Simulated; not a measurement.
Worked example: relaxation of the atoms of PdIn (P4mm, 2 atoms in the cell).

Method: PBE (plane waves, PAW).

The change in words: one atom moved by 0.15 angstrom; relax: default → atoms; relax.f_tol: default → 0.05 eV/Å. Reference geometry:
```yaml
crystal:
  lattice:
    - [3.25975, 0.00000, 0.00000]
    - [0.00000, 3.25975, 0.00000]
    - [0.00000, 0.00000, 3.25975]
  atoms:
    - { symbol: In, position: [0.50000, 0.50000, 0.50000] }
    - { symbol: Pd, position: [0.00000, 0.00000, 0.00000] }
```

Reference input (self-consistent single point, DFT, PBE, plane waves, default PAW files): basis.ecutwfc = 420 eV; kpoints.mp_grid.grid = 10 10 10; hamiltonian.xc = pbe; hamiltonian.pseudopotentials = {kind: paw} (the program's default PAW files); scf.occupations.method = gaussian; scf.occupations.width = 0.1 eV. This run's input differs from it in these lines:

```diff
@@ -6,3 +6,3 @@
   atoms:
-    - { symbol: In, position: [0.500000, 0.500000, 0.500000] }
+    - { symbol: In, position: [0.500000, 0.500000, 0.546016] }
     - { symbol: Pd, position: [0.000000, 0.000000, 0.000000] }
@@ -17,2 +17,4 @@
   occupations: { method: gaussian, width: 0.1 }
+relax:
+  f_tol: 0.05
 output:
```

The program printed (abridged):

```
   [... SCF lines of the steps left out ...]
relax step   1: F+E_penalty+E_count = -12571.59863676 eV  Δ(F+E_penalty+E_count) = +0.000e0 eV  max|allowed force component| = 6.655e-1 eV/Å  Δτ_max = 0.0000 Å  (6 SCF iters, dr2 threshold 6.25e-5 eV, accepted)
relax step   2: F+E_penalty+E_count = -12571.64699801 eV  Δ(F+E_penalty+E_count) = -4.836e-2 eV  max|allowed force component| = 1.178e-1 eV/Å  Δτ_max = 0.0883 Å  (6 SCF iters, dr2 threshold 2.77e-5 eV, accepted)
relax step   3: F+E_penalty+E_count = -12571.64855989 eV  Δ(F+E_penalty+E_count) = -1.562e-3 eV  max|allowed force component| = 7.963e-4 eV/Å  Δτ_max = 0.0132 Å  (6 SCF iters, accepted)
the relaxation is at rest under the 8 symmetry operations that the run kept from its start: a minimum is not shown …
Free energy (F): -12571.648560 eV
Internal energy: -12571.643360 eV  (E = F + TS)
E sigma→0 (E₀):  -12571.645960 eV
Entropy (-TS):   -0.005200 eV (-2.600 meV/atom)
Fermi energy:    17.131650 eV
--- Forces (eV/Å), atoms counted from 1 ---
  atom   1  In    -0.00000000     0.00000000     0.00081267
  atom   2  Pd    -0.00000000     0.00000000    -0.00078001
--- Stress (GPa, compression-positive) ---
        5.407616       0.000000       0.000000
        0.000000       5.407616       0.000000
        0.000000       0.000000       5.407615
  P = ⅓ Tr σ = 5.4076 GPa (54.076 kbar)
   [... lines left out ...]
--- Relaxed structure (3 steps of the walk, 3 accepted, 0 SCFs on fresh bases) ---
  F+E_penalty+E_count = -12571.64855989 eV   max|allowed force component| = 7.963e-4 eV/Å
  atoms:
    - { symbol: In, position: [0.49999999999999994, 0.49999999999999994, 0.5229801264749667] }
    - { symbol: Pd, position: [2.872414359808082e-97, 0.0, 0.023035873525033175] }
```

The run converged.  The full log also holds: “iter 4 did not close the SCF: its close was put off for the readings that it lacked (scf_convergence_deferred on its scf_iter line)”.

Summary of the result:
- Free energy E − TS (on the zero of these files): -12571.6486 eV
- Fermi level (on the code's own zero): 17.13 eV
- Pressure: 5.41 GPa
- Relaxation steps: 3

The starting cell has typed, rounded lattice constants, without a prior relaxation at this level. Its lattice was rescaled by up to half a per cent. For this run, on top of that: one atom moved by 0.15 angstrom. Spin polarisation is off. The relaxation keeps the symmetry of its start, so its end need not be a minimum. The program's pressure includes its estimate of the finite-basis (Pulay) stress.

Keys are those of the program.
